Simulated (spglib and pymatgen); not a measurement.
## Rb$_{4}$SbO$_{4}$ structure problem

Space group P2₁/c (No. 14); a = 11.0235 Å, b = 6.8421 Å, c = 11.8845 Å, α = 90.00°, β = 112.54°, γ = 90.00°

```csv
atom,site,symmetry,x,y,z
Rb,4e,1,0.0620,0.1969,0.1997
Rb,4e,1,0.1366,0.6726,0.1122
Rb,4e,1,0.6592,0.3948,0.0911
Rb,4e,1,0.4395,0.3977,0.3067
Sb,4e,1,0.2429,0.1235,0.0023
O,4e,1,0.7970,0.0163,0.1583
O,4e,1,0.1379,0.1344,0.4638
O,4e,1,0.2908,0.0314,0.1763
O,4e,1,0.4125,0.2321,0.0262
```

Primitive lattice vectors (Å):
```
11.0235   0.0000   0.0000
 0.0000   6.8421   0.0000
-4.5550   0.0000  10.9769
```

Question: Give the reciprocal lattice vectors (with 2π) and the volume of the Brillouin zone.

Answer: rows in 1/Å:
```
0.5700  0.0000  0.2365
0.0000  0.9183  0.0000
0.0000  0.0000  0.5724
```

Zone volume 0.2996 Å⁻³.

Question: How many irreducible k-points remain of a Γ-centred 3×4×2 mesh, with time reversal?

Answer: 12 of 24.

Structure: Materials Project mp-779000, relaxed with DFT. Worked out with spglib and pymatgen to 0.01 Å.
